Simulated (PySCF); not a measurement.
Gas-phase reaction: 3 GeF₄ + 2 O₃ → 3 GeO₂ + 6 F₂

Computed with PySCF (xtb for GFN2) and rigid-rotor harmonic-oscillator thermochemistry at 1 bar. † marks an energy on the PBE0/def2-TZVP geometry and frequencies; other levels use their own. CCSD(T) freezes the core. All species are closed-shell singlets. Ge: all electrons, no relativistic terms. GeO₂: computed as isolated molecules; such fragments, hydroxides, amides, oligomers or adducts are transient or little studied in the gas. CCSD(T) isn't extrapolated to the basis-set limit; its ΔH°(298 K) is 3034.8 kJ in def2-SVP and 3064.9 kJ in def2-TZVPP. The harmonic model lacks anharmonicity and excited electronic states, which grow with temperature; levels with a mode under 35 cm⁻¹ are left out. Strong static correlation: O₃. Warning, large T1 diagnostic: GeO₂, O₃ (CCSD(T)/def2-SVP†).

```csv
level,"ΔE electronic, kJ","ΔH°(298 K), kJ","ΔS°(298 K), J/K","ΔG°(2000 K), kJ"
BLYP/def2-TZVP†,2802,2782,561,1697
CCSD(T)/def2-SVP†,3055,3035,561,1949
GFN2-xTB,1957,1937,520,937
HF/def2-TZVP†,3335,3315,561,2229
r2SCAN/def2-TZVP†,3098,3078,561,1993
ωB97X-V/def2-TZVP†,3114,3094,561,2009
```
ΔH° is lowest at GFN2-xTB and highest at HF/def2-TZVP†. No reference value is set beside these.
